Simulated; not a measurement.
# Pt(111) / 1 layer Ag(111) / Pt(111): resistance against film thickness, part 3 of 3

How does the resistance across the layers grow with the film in Pt(111) / 1 layer Ag(111) / Pt(111)?

unnamed code; plane-wave DFT, LDA, PAW files; ballistic transport by layer matching (Landauer), zero bias.

So far. Step 6 (With 9 layers, k-mesh 15×15×1, film layers 9): The conductance of the junction is 5.2e14 S/m², 0.72 % over the 5.2e14 S/m² of the last finished run, within the error estimates, leads' steps apart, of 4 and 5.3 %.

## Step 7: The ladder

Times are for 4 threads of Arm Neoverse V2, shared host. The runs compared:

| no. | film layers | area resistance that the stack adds (contact term taken off, spin by spin) (fΩ m²) | conductance of the junction (S/m²) | time | memory (GiB) |
| --- | --- | --- | --- | --- | --- |
| 1 | 1 | 0.9107 | 7.11e14 | 93 s | 0.85 |
| 2 | 3 | 1.266 | 5.68e14 | 2.2 min | 1.2 |
| 3 | 5 | 1.385 | 5.32e14 | 3.4 min | 1.6 |
| 4 | 7 | 1.444 | 5.16e14 | 73 s | 1.4 |
| 5 | 9 | 1.430 | 5.19e14 | 4.6 min | 2.6 |

## Step 8: With 3 layers

The run is repeated with changed settings as a check of sensitivity.

This step: plane-wave DFT, LDA, PAW files; ballistic transport by layer matching (Landauer), zero bias; changed: kpoints.mp_grid.shift = [0.5, 0.5, 0.0], kpoints.mp_grid.grid = [5, 5, 1].

System of this step: Pt(111) / 3 layers Ag(111) / Pt(111). The cell holds 11 atoms: 8 Pt and 3 Ag. Cell: a = 2.773 Å, b = 2.773 Å, c = 25.847 Å, α = 86.9°, β = 93.1°, γ = 120.0°. It derives from Pt and Ag. Regions: lead, 8 atoms (8 Pt); films, 3 atoms (3 Ag). The structure is stacked along c, and the current runs across the ab planes.

Input file input.yaml:

```yaml
crystal:
  lattice:
    - [2.7731313745, 0.0, 0.0]
    - [-1.3865656872, 2.4016022183, 0.0]
    - [-1.3865656872, 0.8005340728, 25.7973326248]
  atoms:
    - { symbol: Pt, position: [0.0146284651, 0.9853715349, 0.0438853954] }
    - { symbol: Pt, position: [0.3772187287, 0.6227812713, 0.1316561862] }
    - { symbol: Pt, position: [0.7398089924, 0.2601910076, 0.2194269771] }
    - { symbol: Pt, position: [0.102399256, 0.897600744, 0.3071977679] }
    - { symbol: Ag, position: [0.4669073696, 0.5330926304, 0.4007221089] }
    - { symbol: Ag, position: [0.8333333333, 0.1666666667, 0.5] }
    - { symbol: Ag, position: [0.199759297, 0.800240703, 0.5992778911] }
    - { symbol: Pt, position: [0.5642674107, 0.4357325893, 0.6928022321] }
    - { symbol: Pt, position: [0.9268576743, 0.0731423257, 0.7805730229] }
    - { symbol: Pt, position: [0.2894479379, 0.7105520621, 0.8683438138] }
    - { symbol: Pt, position: [0.6520382015, 0.3479617985, 0.9561146046] }
kpoints:
  mp_grid: { grid: [5, 5, 1], shift: [0.5, 0.5, 0.0] }
hamiltonian:
  xc: lda
scf:
  occupations: { method: fermi_dirac, width: 0.1 }
output:
  transmission:
    leads: [[0, 1]]
    kmesh: [30, 30]
    e_range: [-0.27, 0.27]
    de: 0.036
  write_potential: true
  write_density: true
  volumetric_format: npy
```

Run with:

```
$ dft run input.yaml --threads 4 --pin off --max-ram 8192MiB --backend cpu --events-out ev --progress --plain --runs-dir out
```

Numbers of over 12 decimals in the logs are rounded to 6 here.

Log:

```text
[...]
Crystal: 11 atoms, lattice volume = 171.809 Å³
Basis set: ecut = 420 eV, 3381 PW (Γ)
Bands: 121, of which v1, the nominal top of the filled ones, is band 101 counted from 1 (100 counted from 0)
Symmetry: 4 space group operations
k-points: 9 of 25
[...]
SCF iter   1: F=—  HF=-120334.669375 eV  |F-HF|=—  |Δ(HF+E_count)|=         —  Δρ=1.15e-2  dr2=1.35e0  ethr=1.77e-3  ⟨swp⟩=5.0  Hψ=3520  notcnv=0  defer=47
[...]
SCF iter   9: F=-120334.623465 eV  HF=-120334.623465 eV  |F-HF|=5.33e-8  |Δ(HF+E_count)|=   3.70e-8  Δρ=1.92e-6  dr2=5.58e-8  ethr=4.98e-11  ⟨swp⟩=7.1  Hψ=3430  notcnv=0
SCF 1 converged in 9 iterations: F = -120334.623465 eV  dr2 = 5.58e-8
[...]
transmission: 1038 of 10363 steps passed
transmission: 2074 of 10363 steps passed
[...]
transmission: 10363 of 10363 steps passed
SCF converged after 9 iterations
Free energy (F): -120334.623465 eV
[...]
Internal energy: -120334.205260 eV  (E = F + TS)
E sigma→0 (E₀):  -120334.414363 eV
Entropy (-TS):   -0.418205 eV (-38.019 meV/atom)
Fermi energy:    21.227948 eV
[...]
--- Band table (eV; the first three rows and the last of 9) ---
  k-point 0: bands = [... 97 lower, 19.4571, 19.7775, 19.9434, 20.0032, 20.2850, 20.5844, 20.5904, 20.8784, ... 16 higher]
  k-point 1: bands = [... 97 lower, 20.8927, 21.0670, 21.1410, 21.3132, 21.3383, 21.4609, 21.5199, 21.7585, ... 16 higher]
  k-point 2: bands = [... 97 lower, 21.3580, 21.5876, 21.6621, 22.3217, 22.7051, 23.1096, 23.2162, 23.2973, ... 16 higher]
  k-point 8: bands = [... 97 lower, 21.5420, 21.6074, 21.6513, 21.7337, 22.4166, 22.8333, 22.9027, 23.3139, ... 16 higher]
--- Transmission ---
  basis      : 61 plane waves across, 43 finite elements along
  points     : 241, standing for a mesh of 30 x 30
[...]
filled         : 40.1 meV over the level at which it is neutral
    channels       : 1.617778e0 a spin
[...]
slowest decay  : 0.0708 /Å at (0.3667, 0.2667)
  junction   : crystal 0 to crystal 0, 0.70 to 24.23 Å
    transmission   : 5.033122e-1 a spin
[...]
resistance     : 1.1938e-3 Ω µm² beyond half of each lead's own
```

Elapsed: 2.1 min, on 4 threads of Arm Neoverse V2, shared host; peak memory 0.7 GiB; 6.6 min of CPU time.

Residual by cycle:

cycle, log10 residual and a bar from the least value:
```
        1        0.1 ##############################
        2       -0.2 #############################
        3       -1.0 #########################
        4       -1.7 ######################
        5       -3.5 ###############
        6       -4.5 ###########
        7       -5.3 ########
        8       -6.0 #####
        9       -7.3
```

The run finished with changed settings (kpoints.mp_grid.shift = [0.5, 0.5, 0.0] and kpoints.mp_grid.grid = [5, 5, 1]); it serves as a test.

The two runs compared:

| quantity | this run | sound run | difference |
| --- | --- | --- | --- |
| free energy (eV) | -120334.62 | -120334.37 | -0.258 |
| energy at zero smearing (eV) | -120334.41 | -120334.14 | -0.270 |
| Fermi energy (eV) | 21.228 | 21.151 | 0.0769 |
| step of the lead's potential (meV) | 9.1 | 4.7 | 4.40 |
| ballistic conductance of the lead (S/m²) | 1.954e15 | 2.015e15 | -6.1e13 |
| lead conductance per cell (G₀) | 1.6798 | 1.7324 | -0.0526 |
| conductance of the junction (S/m²) | 5.864e14 | 5.676e14 | 1.9e13 |
| junction conductance per cell (G₀) | 0.50403 | 0.48784 | 0.0162 |
| area resistance that the stack adds (contact term taken off, spin by spin) (fΩ m²) | 1.1938 | 1.2658 | -0.0720 |

One result that differs is the step of the lead's potential, 9.1 meV against 4.7 meV.

## Step 9: What came out

| Item | Value |
| --- | --- |
| area resistance, 1 layer | 0.911 fΩ m² |
| area resistance, 3 layers | 1.27 fΩ m² |
| area resistance, 5 layers | 1.38 fΩ m² |
| area resistance, 7 layers | 1.44 fΩ m² |
| area resistance, 9 layers | 1.43 fΩ m² |

The stack adds 0.91 fΩ m² with 1 layer and 1.4 fΩ m² with 9. From 3 layers on no step exceeds the two runs' error estimates together, as expected where only the two interfaces scatter; half the mean, 0.69 fΩ m², is a rough coherent figure for one interface. Atoms sit on ideal sites and aren't relaxed. Spin-orbit coupling is left out, which matters for Pt. The program's estimate of the error from the leads' steps alone runs to 39 %, although the steps are small; only longer leads would test it. Ag(111) is compressed by 4.0 % in plane to fit Pt(111).

[Logs are printed without paths, hosts, clocks, repeated set-up lines and the standing remarks that a program may print on its own settings, such as how far it seeks lower states.]

[Hosts, paths, dates, database ids (printed as entryN), source tags and the programs' standing remarks are cut or masked in the printed files.]
